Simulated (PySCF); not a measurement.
Calculation: PBE-D3(BJ)/def2-TZVP // PBE0-D3(BJ)/def2-TZVP (PySCF). All species are isolated molecules in the gas phase. Delta-SCF ions had no search for a lower state. 

Reference species (SMILES): `[SiH2]=C` (neutral, multiplicity 1).

| Quantity | Value |
|---|---|
| vertical ionisation energy (Delta-SCF) | 8.91 eV |
| HOMO | -5.67 eV |
| LUMO | -2.07 eV |

Changed species: `C=[SiH]Br` (X = bromo; the reference has X = H).

**Question.** Predict the effect on the vertical ionisation energy (Delta-SCF), HOMO and LUMO.

**Answer.** the vertical ionisation energy (Delta-SCF) decreases by 0.26 eV, to 8.65 eV; the HOMO is nearly the same; the LUMO increases by 0.05 eV, to -2.02 eV.
